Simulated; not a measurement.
DFT, PBE, plane waves, the program's default PAW files: Ru(0001) slab of 4 layers, 1x1, S adatom, atoms displaced (Ru4S), unrelaxed, 5 atoms. Basis and mesh were picked for this test and aren't claimed converged.

| Quantity | Result |
|---|---|
| cell | 2.71, 2.71, 28.02 Å; 90, 90, 60° |
| distance to the nearest atom | 2.03 to 2.63 Å |
| task | single point |
| k mesh | 10×10×1 |
| hamiltonian.xc | pbe |
| kind of files | paw |
| scf.occupations.method | fermi_dirac |
| scf.occupations.width | 0.1 eV |
| output.forces | true |
| binding of workers (--pin) | off |
| k-point pools (--kpoint-pools) | 1 |
| memory maximum (--max-ram) | 8GiB |
| accuracy | medium (default) |
| basis.precision | auto (default) |
| basis.xc_grid | 2 (default) |
| scf.eigensolver.kind | auto (default) |
| scf.convergence.dr2_threshold | 1e-07 (default) |
| scf.lower_state_search | light (default) |
| k-points after symmetry | 52 |
| bands at the start | 42 |
| electrons | 70 |
| plane waves at Γ | 3519 |
| cutoff (eV) | 420 |
| FFT grid | 20×20×192 |
| symmetry operations | 1 |

Settings of this run: scf.mixing.algorithm = broyden, scf.mixing.preconditioner = kerker, scf.algorithm = auto; 4 threads.

```
iteration  dr2 (eV)     Hψ
---------  --------  -----
1            8.05e0  10975
2            2.12e0   2832
3           8.48e-1   2593
4           8.54e-2   2592
5           1.83e-2   2598
6           7.84e-3   2488
7           7.23e-3   2211
8           6.10e-3   2375
9           5.87e-3   2598
10          2.06e-3   2193
11          1.34e-3   2403
12          1.04e-3   2623
13          9.15e-4   2186
14          9.71e-4   2291
…                 …      …
33          2.73e-5   2291
34          2.58e-5   2355
35          2.80e-5   2323
36          2.91e-5   2223
37          3.12e-5   2184
38          2.52e-5   2215
39          3.17e-5   2184
40          2.70e-5   2184
…                 …      …
57          8.32e-7   3299
58          5.69e-7   3070
59          2.79e-7   3058
60          2.58e-7   3273
61          1.83e-7   2331
62          1.70e-7   2330
63          1.21e-7   2573
64          9.38e-8   7348
```

It converged after 64 SCF iterations (all cycles of the run, searches included).

Question: The cycle is slow. Which setting should be changed?

Answer: Several could match; the one computed here: scf.mixing.preconditioner = auto (default) (9 SCF iterations (all cycles of the run, searches included)), all else kept. The other changes of this size gave: scf.mixing.preconditioner = none (17); scf.mixing.q_tf = 0.5 1/Å (21); scf.mixing.q_tf = 1.5 1/Å (43); scf.mixing.algorithm = auto (default) (54). With more settings changed, the fewest of all runs of this system: scf.mixing.algorithm = auto (default), scf.mixing.preconditioner = auto (default), scf.algorithm = direct_min (7). The first change moves the result by: energy under 0.001 meV/atom, forces (largest component) 0.041 meV/Å. Counts are of single runs.

Keys are those of the program.
